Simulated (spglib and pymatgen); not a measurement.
Space group C2/m (No. 12); a = 11.7961 Å, b = 14.3082 Å, c = 6.6215 Å, α = γ = 90.00°, β = 118.51°

```csv
atom,site,symmetry,x,y,z
Rb,2a,2/m,0.0000,0.0000,0.0000
Hg,8j,1,0.3156,0.3322,0.3152
Hg,2b,2/m,0.0000,0.5000,0.0000
Cl,4i,m,0.3498,0.0000,0.6117
Cl,8j,1,0.0786,0.2189,0.3020
Cl,2c,2/m,0.5000,0.5000,0.5000
Cl,8j,1,0.2932,0.1244,0.0713
```

**Question.** Decompose the zone-centre vibrations into irreducible representations and say which are IR or Raman active.

**Answer.** Point group 2/m, 17 atoms in the primitive cell, 51 modes. Γ = 11Ag + 10Bg + 13Au + 17Bu. Acoustic: Au + 2Bu. IR active: 12Au + 15Bu. Raman active: 11Ag + 10Bg. Silent: none. (Labels as in phonopy's character tables, standard setting.)

Coordinates from mp-1209214 of the Materials Project (computed, not measured). By spglib and pymatgen, symprec 0.01 Å.
